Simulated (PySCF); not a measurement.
Gas-phase reaction: 2 BF3.NH3 ⇌ 2 B + N2H2 + 2 H2 + 3 F2

Computed with PySCF (xtb for GFN2) and rigid-rotor harmonic-oscillator thermochemistry at 1 bar. † marks an energy on the PBE0/def2-TZVP geometry and frequencies; other levels use their own. MP2 and CCSD(T) freeze the core. Open shells (unrestricted): B (multiplicity 2, electronic degeneracy 6); the rest are closed-shell singlets. GFN2 has no spin-polarisation term. Spin-orbit splitting is ignored; it lowers the true energy and changes the entropy of B. B3LYP is the form with VWN-RPA correlation. Adducts (BF3.NH3) have no counterpoise correction, and HF, PBE, BLYP, B3LYP and PBE0 lack dispersion. BF3.NH3: computed as isolated molecules; such fragments, hydroxides, amides, oligomers or adducts are transient or little studied in the gas. MP2 isn't extrapolated to the basis-set limit; its ΔH°(298 K) is 4032.3 kJ in def2-SVP and 3999.8 kJ in def2-TZVPP. CCSD(T) isn't extrapolated to the basis-set limit; its ΔH°(298 K) is 3851.4 kJ in def2-SVP and 3828.1 kJ in def2-TZVPP. The harmonic model lacks anharmonicity and excited electronic states, which grow with temperature; levels with a mode under 35 cm⁻¹ are left out. Internal rotation in BF3.NH3 is treated as a harmonic vibration of one conformer, which makes the entropy rough.

```json
[
 {"level": "B3LYP/def2-TZVP†", "ΔE electronic, kJ": "3903", "ΔH°(298 K), kJ": "3806", "ΔS°(298 K), J/K": "790", "ΔG°(1600 K), kJ": "2528"},
 {"level": "BLYP/def2-TZVP†", "ΔE electronic, kJ": "3751", "ΔH°(298 K), kJ": "3654", "ΔS°(298 K), J/K": "790", "ΔG°(1600 K), kJ": "2376"},
 {"level": "CCSD(T)/def2-SVP†", "ΔE electronic, kJ": "3948", "ΔH°(298 K), kJ": "3851", "ΔS°(298 K), J/K": "790", "ΔG°(1600 K), kJ": "2573"},
 {"level": "CCSD(T)/def2-TZVPP†", "ΔE electronic, kJ": "3925", "ΔH°(298 K), kJ": "3828", "ΔS°(298 K), J/K": "790", "ΔG°(1600 K), kJ": "2550"},
 {"level": "GFN2-xTB", "ΔE electronic, kJ": "3923", "ΔH°(298 K), kJ": "3827", "ΔS°(298 K), J/K": "772", "ΔG°(1600 K), kJ": "2581"},
 {"level": "MP2/def2-SVP†", "ΔE electronic, kJ": "4129", "ΔH°(298 K), kJ": "4032", "ΔS°(298 K), J/K": "790", "ΔG°(1600 K), kJ": "2754"},
 {"level": "MP2/def2-TZVPP†", "ΔE electronic, kJ": "4097", "ΔH°(298 K), kJ": "4000", "ΔS°(298 K), J/K": "790", "ΔG°(1600 K), kJ": "2722"},
 {"level": "PBE/def2-SVP", "ΔE electronic, kJ": "3966", "ΔH°(298 K), kJ": "3871", "ΔS°(298 K), J/K": "780", "ΔG°(1600 K), kJ": "2611"},
 {"level": "PBE0/def2-QZVP†", "ΔE electronic, kJ": "4006", "ΔH°(298 K), kJ": "3909", "ΔS°(298 K), J/K": "790", "ΔG°(1600 K), kJ": "2631"},
 {"level": "PBE0/def2-TZVP", "ΔE electronic, kJ": "3997", "ΔH°(298 K), kJ": "3900", "ΔS°(298 K), J/K": "790", "ΔG°(1600 K), kJ": "2622"},
 {"level": "r2SCAN/def2-TZVP†", "ΔE electronic, kJ": "3999", "ΔH°(298 K), kJ": "3902", "ΔS°(298 K), J/K": "790", "ΔG°(1600 K), kJ": "2624"}
]
```
ΔH° is lowest at BLYP/def2-TZVP† and highest at MP2/def2-SVP†. No reference value is set beside these.
